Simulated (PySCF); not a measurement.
Gas-phase reaction: AlCH₃ + CH₃C(CH₃)₂CH₃ ⇌ AlH(CH₃)₂ + C₄H₈ (isobutene)

Energies from PySCF, thermal terms from the rigid-rotor harmonic-oscillator model, ideal gas at 1 bar. † marks an energy on the PBE0/def2-TZVP geometry and frequencies; other levels use their own. CCSD(T) freezes the core. 6-31G* has spherical d functions here. All species are closed-shell singlets. Methyl groups turn as free rotors in AlH(CH₃)₂. AlCH₃, AlH(CH₃)₂: computed as isolated molecules; such fragments, hydroxides, amides, oligomers or adducts are transient or little studied in the gas. CCSD(T) isn't extrapolated to the basis-set limit. The harmonic model lacks anharmonicity and excited electronic states, which grow with temperature; levels with a mode under 35 cm⁻¹ are left out. Internal rotation in CH₃C(CH₃)₂CH₃, C₄H₈ (isobutene) is treated as a harmonic vibration of one conformer, which makes the entropy rough.

```
level               ΔE electronic, kJ  ΔH°(298 K), kJ  ΔS°(298 K), J/K  ΔG°(2000 K), kJ
------------------  -----------------  --------------  ---------------  ---------------
CCSD(T)/def2-SVP†                  19              -1               55             -115
HF/6-31G*                           1             -21               58             -142
HF/def2-TZVP†                     -25             -44               55             -158
M06-2X/def2-TZVP†                  -2             -22               55             -136
PBE/def2-SVP                       -9             -28               56             -145
ωB97M-V/def2-TZVP†                 -6             -25               55             -139
```
ΔH° is lowest at HF/def2-TZVP† and highest at CCSD(T)/def2-SVP†. No reference value is set beside these.
